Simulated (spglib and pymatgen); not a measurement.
## PrPOsO: a form to analyse

Space group P4/nmm, origin choice 1 (No. 129); a = b = 4.0753 Å, c = 8.3524 Å, α = β = γ = 90.00°

| atom | site | symmetry | x | y | z |
|---|---|---|---|---|---|
| Pr | 2c | 4mm | 0.5000 | 0.0000 | 0.1434 |
| P | 2c | 4mm | 0.0000 | 0.5000 | 0.3583 |
| Os | 2b | -4m2 | 0.5000 | 0.5000 | 0.5000 |
| O | 2a | -4m2 | 0.0000 | 0.0000 | 0.0000 |

### Question
List the spots of the zero-order Laue zone for the beam along [101].

### Answer
one of each Friedel pair, out to 0.98 1/Å (kinematic intensities, thin crystal, no double diffraction; above 0.5 % of the strongest):

```csv
hkl,g (1/Å),d (Å),I (%)
1 0 -1,0.273,3.663,7.7
1 1 -1,0.367,2.724,32
1 -1 -1,0.367,2.724,32
020,0.491,2.038,100
2 0 -2,0.546,1.831,11
1 2 -1,0.562,1.781,2.7
1 -2 -1,0.562,1.781,2.7
2 1 -2,0.599,1.670,17
2 -1 -2,0.599,1.670,17
2 2 -2,0.734,1.362,6.4
2 -2 -2,0.734,1.362,6.4
1 3 -1,0.785,1.274,9.1
1 -3 -1,0.785,1.274,9.1
2 3 -2,0.917,1.091,6.0
2 -3 -2,0.917,1.091,6.0
040,0.982,1.019,22
```

The structure is the DFT-relaxed one (GGA, GGA+U or r2SCAN) of Materials Project entry mp-1080083. Worked out with spglib and pymatgen to 0.01 Å.
